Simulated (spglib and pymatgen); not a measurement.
Space group Pnma (No. 62); a = 12.311 Å, b = 4.073 Å, c = 13.230 Å, α = 90.00°, β = 90.00°, γ = 90.00°

```tsv
atom	site	symmetry	x	y	z
Pr	4c	.m.	0.0841	0.2500	0.6274
Pr	4c	.m.	0.0404	0.2500	0.1493
Pr	4c	.m.	0.2226	0.2500	0.8668
S	4c	.m.	0.3603	0.2500	0.4966
S	4c	.m.	0.2694	0.2500	0.1983
S	4c	.m.	0.0807	0.2500	0.3930
N	4c	.m.	0.0469	0.2500	0.7981
```

Q: Generate every atomic position in the conventional cell.

A: 28 atoms, in fractional coordinates:

```json
[
 {"atom": "Pr", "x": "0.0841", "y": "0.2500", "z": "0.6274"},
 {"atom": "Pr", "x": "0.4159", "y": "0.7500", "z": "0.1274"},
 {"atom": "Pr", "x": "0.5841", "y": "0.2500", "z": "0.8726"},
 {"atom": "Pr", "x": "0.9159", "y": "0.7500", "z": "0.3726"},
 {"atom": "Pr", "x": "0.0404", "y": "0.2500", "z": "0.1493"},
 {"atom": "Pr", "x": "0.4596", "y": "0.7500", "z": "0.6493"},
 {"atom": "Pr", "x": "0.5404", "y": "0.2500", "z": "0.3507"},
 {"atom": "Pr", "x": "0.9596", "y": "0.7500", "z": "0.8507"},
 {"atom": "Pr", "x": "0.2226", "y": "0.2500", "z": "0.8668"},
 {"atom": "Pr", "x": "0.2774", "y": "0.7500", "z": "0.3668"},
 {"atom": "Pr", "x": "0.7226", "y": "0.2500", "z": "0.6332"},
 {"atom": "Pr", "x": "0.7774", "y": "0.7500", "z": "0.1332"},
 {"atom": "S", "x": "0.1397", "y": "0.7500", "z": "0.9966"},
 {"atom": "S", "x": "0.3603", "y": "0.2500", "z": "0.4966"},
 {"atom": "S", "x": "0.6397", "y": "0.7500", "z": "0.5034"},
 {"atom": "S", "x": "0.8603", "y": "0.2500", "z": "0.0034"},
 {"atom": "S", "x": "0.2306", "y": "0.7500", "z": "0.6983"},
 {"atom": "S", "x": "0.2694", "y": "0.2500", "z": "0.1983"},
 {"atom": "S", "x": "0.7306", "y": "0.7500", "z": "0.8017"},
 {"atom": "S", "x": "0.7694", "y": "0.2500", "z": "0.3017"},
 {"atom": "S", "x": "0.0807", "y": "0.2500", "z": "0.3930"},
 {"atom": "S", "x": "0.4193", "y": "0.7500", "z": "0.8930"},
 {"atom": "S", "x": "0.5807", "y": "0.2500", "z": "0.1070"},
 {"atom": "S", "x": "0.9193", "y": "0.7500", "z": "0.6070"},
 {"atom": "N", "x": "0.0469", "y": "0.2500", "z": "0.7981"},
 {"atom": "N", "x": "0.4531", "y": "0.7500", "z": "0.2981"},
 {"atom": "N", "x": "0.5469", "y": "0.2500", "z": "0.7019"},
 {"atom": "N", "x": "0.9531", "y": "0.7500", "z": "0.2019"}
]
```

The structure is the DFT-relaxed one (GGA, GGA+U or r2SCAN) of Materials Project entry mp-558940. By spglib and pymatgen, symprec 0.01 Å.
